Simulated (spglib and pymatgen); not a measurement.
```yaml
crystal:
  lattice:
    - [-3.65317, 3.65317, 2.10424]
    - [3.65317, -3.65317, 2.10424]
    - [3.65317, 3.65317, -2.10424]
  atoms:
    - { symbol: Ta, position: [0.00000, 0.00000, 0.00000] }
    - { symbol: Be, position: [0.00000, 0.64820, 0.64820] }
    - { symbol: Be, position: [0.00000, 0.35180, 0.35180] }
    - { symbol: Be, position: [0.64820, 0.00000, 0.64820] }
    - { symbol: Be, position: [0.35180, 0.00000, 0.35180] }
    - { symbol: Be, position: [0.50000, 0.50000, 0.50000] }
    - { symbol: Be, position: [0.50000, 0.00000, 0.00000] }
    - { symbol: Be, position: [0.00000, 0.00000, 0.50000] }
    - { symbol: Be, position: [0.00000, 0.50000, 0.00000] }
    - { symbol: Be, position: [0.50000, 0.71532, 0.21532] }
    - { symbol: Be, position: [0.50000, 0.28468, 0.78468] }
    - { symbol: Be, position: [0.71532, 0.50000, 0.21532] }
    - { symbol: Be, position: [0.28468, 0.50000, 0.78468] }
```

Question: Give the reciprocal lattice vectors (with 2π) and the volume of the Brillouin zone.

Answer: rows in 1/Å:
```
0.0000  0.8600  1.4930
0.8600  0.0000  1.4930
0.8600  0.8600  0.0000
```

Zone volume 2.208 Å⁻³.

Question: Reduce the Γ-centred 12×12×12 Monkhorst–Pack mesh by symmetry and time reversal: how many points are left?

Answer: 163 of 1728.

The structure is the DFT-relaxed one (GGA, GGA+U or r2SCAN) of Materials Project entry mp-567842. Worked out with spglib and pymatgen to 0.01 Å.
